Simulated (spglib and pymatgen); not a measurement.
Space group Ama2 (No. 40); a = 7.709 Å, b = 18.786 Å, c = 5.610 Å, α = β = γ = 90.00°

```json
[
 {"atom": "K", "site": "4b", "symmetry": "m..", "x": "0.2500", "y": "0.3150", "z": "0.4850"},
 {"atom": "V", "site": "4b", "symmetry": "m..", "x": "0.2500", "y": "0.1079", "z": "0.7499"},
 {"atom": "Cu", "site": "4a", "symmetry": "..2", "x": "0.0000", "y": "0.0000", "z": "0.7343"},
 {"atom": "Cu", "site": "4b", "symmetry": "m..", "x": "0.2500", "y": "0.1085", "z": "0.2506"},
 {"atom": "Se", "site": "8c", "symmetry": "1", "x": "0.0010", "y": "0.1100", "z": "0.5122"},
 {"atom": "Se", "site": "4b", "symmetry": "m..", "x": "0.2500", "y": "0.0046", "z": "0.9946"},
 {"atom": "Se", "site": "4b", "symmetry": "m..", "x": "0.2500", "y": "0.2090", "z": "0.9830"}
]
```

All Se atoms are moved by 0.15 Å along [100], the rest is kept.

Task: Which space group has the crystal after this change?

Result: Monoclinic, point group m (order 2, from 4), Pearson symbol mS32. (No energy is implied.) Sites in one of the equivalent settings:

Space group Cc (No. 9); a = 5.610 Å, b = 18.786 Å, c = 7.709 Å, α = β = γ = 90.00°

```tsv
atom	site	symmetry	x	y	z
K	4a	1	0.4850	0.6850	0.2500
V	4a	1	0.2499	0.3921	0.2500
Cu	4a	1	0.7343	0.0000	0.0000
Cu	4a	1	0.2506	0.1085	0.7500
Se	4a	1	0.0122	0.6100	0.4816
Se	4a	1	0.0122	0.3900	0.4795
Se	4a	1	0.4946	0.4954	0.2305
Se	4a	1	0.4830	0.2910	0.2305
```

The structure is the DFT-relaxed one (GGA, GGA+U or r2SCAN) of Materials Project entry mp-10091. Analysis: spglib and pymatgen, 0.01 Å.
